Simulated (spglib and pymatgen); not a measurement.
Y2MgGa2 structure problem

Here is the system:

```cif
data_Ga4Mg2Y4
_chemical_formula_sum 'Y4 Mg2 Ga4'
_space_group_name_H-M_alt 'P 1'
_space_group_IT_number 1
_cell_length_a 7.41408
_cell_length_b 7.41408
_cell_length_c 4.23604
_cell_angle_alpha 90.000
_cell_angle_beta 90.000
_cell_angle_gamma 90.000
loop_
_space_group_symop_operation_xyz
  'x, y, z'
loop_
_atom_site_label
_atom_site_type_symbol
_atom_site_fract_x
_atom_site_fract_y
_atom_site_fract_z
_atom_site_occupancy
Y1 Y 0.67411 0.17411 0.50000 1
Y2 Y 0.32589 0.82589 0.50000 1
Y3 Y 0.82589 0.67411 0.50000 1
Y4 Y 0.17411 0.32589 0.50000 1
Mg1 Mg 0.00000 0.00000 0.00000 1
Mg2 Mg 0.50000 0.50000 0.00000 1
Ga1 Ga 0.12263 0.62263 0.00000 1
Ga2 Ga 0.87737 0.37737 0.00000 1
Ga3 Ga 0.37737 0.12263 0.00000 1
Ga4 Ga 0.62263 0.87737 0.00000 1
```

Find the space group, the conventional cell and the occupied Wyckoff positions.

Tetragonal, point group 4/mmm, Pearson symbol tP10; the primitive cell holds 10 atoms. Sites, in one of the equivalent choices of origin:

Space group P4/mbm (No. 127); a = b = 7.414 Å, c = 4.236 Å, α = β = γ = 90.00°

```json
[
 {"atom": "Y", "site": "4h", "symmetry": "m.2m", "x": "0.1741", "y": "0.3259", "z": "0.5000"},
 {"atom": "Mg", "site": "2a", "symmetry": "4/m..", "x": "0.0000", "y": "0.0000", "z": "0.0000"},
 {"atom": "Ga", "site": "4g", "symmetry": "m.2m", "x": "0.3774", "y": "0.1226", "z": "0.0000"}
]
```

Structure: Materials Project mp-1205744, relaxed with DFT. Analysis: spglib and pymatgen, 0.01 Å.
